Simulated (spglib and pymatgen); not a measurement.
Space group P2₁/c (No. 14); a = 4.4899 Å, b = 12.9238 Å, c = 7.9903 Å, α = γ = 90.00°, β = 105.46°

| atom | site | symmetry | x | y | z |
|---|---|---|---|---|---|
| K | 4e | 1 | 0.6862 | 0.4327 | 0.2728 |
| H | 4e | 1 | 0.3597 | 0.2247 | 0.0177 |
| C | 4e | 1 | 0.1858 | 0.6524 | 0.2889 |
| C | 4e | 1 | 0.0975 | 0.1721 | 0.3708 |
| O | 4e | 1 | 0.7911 | 0.0638 | 0.1446 |
| O | 4e | 1 | 0.6317 | 0.2289 | 0.1636 |
| O | 4e | 1 | 0.2514 | 0.0991 | 0.4478 |
| O | 4e | 1 | 0.1551 | 0.2706 | 0.4120 |

Question: Decompose the zone-centre vibrations into irreducible representations and say which are IR or Raman active.

Answer: Point group 2/m, 32 atoms in the primitive cell, 96 modes. Γ = 24Ag + 24Bg + 24Au + 24Bu. Acoustic: Au + 2Bu. IR active: 23Au + 22Bu. Raman active: 24Ag + 24Bg. Silent: none. (Labels as in phonopy's character tables, standard setting.)

Question: State what symmetry allows for the dielectric, piezoelectric and elastic tensors.

Answer: 
| Quantity | Result |
|---|---|
| Point group | 2/m |
| Centre of inversion | yes |
| Chiral (Sohncke) group | no |
| Spontaneous polarisation | forbidden |
| Dielectric tensor | 4 independent; non-zero ε11, ε22, ε33, ε13 |
| Piezoelectric tensor | all zero |
| Elastic tensor | 13 independent; non-zero C11, C12, C13, C15, C22, C23, C25, C33, C35, C44, C46, C55, C66 |

(Cartesian frame: b along y, a along x; Voigt indices.)

Structure: Materials Project mp-1203452, relaxed with DFT. By spglib and pymatgen, symprec 0.01 Å.
